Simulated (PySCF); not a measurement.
Gas-phase reaction: 2 HSiNH2 + 2 SiH3 = SiH2(NH2)2 + 3 SiH2

Energies from PySCF (xtb for GFN2), thermal terms from the rigid-rotor harmonic-oscillator model, ideal gas at 1 bar. † marks an energy on the PBE0/def2-TZVP geometry and frequencies; other levels use their own. CCSD(T) freezes the core. Open shells (unrestricted): SiH3 (multiplicity 2); the rest are closed-shell singlets. GFN2 has no spin-polarisation term. HSiNH2, SiH2(NH2)2: computed as isolated molecules; such fragments, hydroxides, amides, oligomers or adducts are transient or little studied in the gas. CCSD(T) isn't extrapolated to the basis-set limit.

```json
[
 {"level": "BLYP/def2-TZVP†", "ΔH°(298 K), kJ": "68"},
 {"level": "CCSD(T)/def2-SVP†", "ΔH°(298 K), kJ": "66"},
 {"level": "GFN2-xTB", "ΔH°(298 K), kJ": "-77"},
 {"level": "M06-2X/def2-TZVP†", "ΔH°(298 K), kJ": "?"},
 {"level": "LDA/def2-TZVP†", "ΔH°(298 K), kJ": "?"},
 {"level": "ωB97M-V/def2-TZVP†", "ΔH°(298 K), kJ": "?"},
 {"level": "ωB97X-V/def2-TZVP†", "ΔH°(298 K), kJ": "48"}
]
```

**Question.** Fill in the missing entries.

**Answer.** 
- M06-2X/def2-TZVP†, ΔH°(298 K), kJ: 54
- LDA/def2-TZVP†, ΔH°(298 K), kJ: 81
- ωB97M-V/def2-TZVP†, ΔH°(298 K), kJ: 34
